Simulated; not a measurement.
The crystal is WSeS (2H monolayer).

The cell holds 3 atoms: 1 W, 1 S and 1 Se. Its edges and angles: a = 3.221 Å, b = 3.221 Å, c = 29.700 Å, α = 90.0°, β = 90.0°, γ = 120.0°. Vacuum lies along c.

```
W S Se
1.0
     3.22140    0.00000    0.00000
    -1.61070    2.78982    0.00000
     0.00000    0.00000   29.70000
W S Se
1 1 1
Direct
  0.33333 0.66667 0.50296
  0.66667 0.33333 0.55490
  0.66667 0.33333 0.44510
```

The structure was relaxed with PBE-D3(BJ). The runs that relaxed it are not among those shown. Spin-orbit coupling is left out unless a run names it.

Gaps computed with an electronic-structure code without a self-energy: PBE 1.79 eV.

What gap should G0W0 on PBE give (6×6×1 mesh, 393 empty bands, screening to 75 eV, PAW set soft_1 files)?

About 2.49 eV: on its mesh the run moves the gap from 1.79 eV by +0.69 eV. Bands and cutoff are finite, so the gap is not at the basis limit. The miss can reach some tenths of an eV and take either sign; the mesh is an error of its own. The mesh in the plane is coarse for a sheet; gap and any exciton binding can still move on denser ones. The many-body steps are scalar-relativistic: spin-orbit coupling is not in them.

Measured cost of this study's runs, whether or not they are used above (PBE, WSeS, 3 atoms, cutoff 420 eV), all on 4 threads of Arm Neoverse V1, shared host:

| run | k-mesh | empty bands | screening cutoff | frequencies | wall time |
| --- | --- | --- | --- | --- | --- |
| SCF and bands | 9×9×1 | – | – | – | 6.4 s |
| G0W0 | 6×6×1 | 393 | 75 eV | contour deformation | 3.5 min |

[Paths, hosts, dates, memory and timing lines, banners, echoed tables and standing remarks are left out of the program output.]

[Logs are printed without paths, hosts, clocks, repeated set-up lines and the standing remarks that a program may print on its own settings, such as how far it seeks lower states.]

[Runs of the session that timed out or met a known fault of the program may be left out.]

[Cells called generated may have been cut or substituted from an entry of the Crystallography Open Database or the Materials Project.]

[Hosts, paths, dates, database ids (printed as entryN), source tags and the programs' standing remarks are cut or masked in the printed files.]
